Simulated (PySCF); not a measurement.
CH₆O₃Si₂, SMILES O=C[SiH2][SiH](O)O.

Geometry: B3LYP-D3(BJ)/def2-SVP. The structure was generated by enumeration, and PubChem lists no compound with its InChIKey, so it may never have been made. One conformer was computed; it need not be the lowest.

Vertical ionisation energy (IE) and electron affinity (EA) in eV. Rows of orbital energies are one-electron estimates. Where ΔSCF, EOM or ADC give a negative EA the extra electron is unbound and the value depends on the basis.

| level | IE | EA |
|---|---|---|
| −ε(HOMO), −ε(LUMO), M06-2X/def2-TZVP (PySCF) | ___ | ___ |
| −ε(HOMO), −ε(LUMO), PBE/def2-TZVP (PySCF) | 5.95 | 3.11 |

**Question.** What belongs in the gaps? (An estimate is asked for; the answer gives what the named calculation found.)

**Answer.** 
- −ε(HOMO), −ε(LUMO), M06-2X/def2-TZVP (PySCF), IE: 8.63
- −ε(HOMO), −ε(LUMO), M06-2X/def2-TZVP (PySCF), EA: 0.86
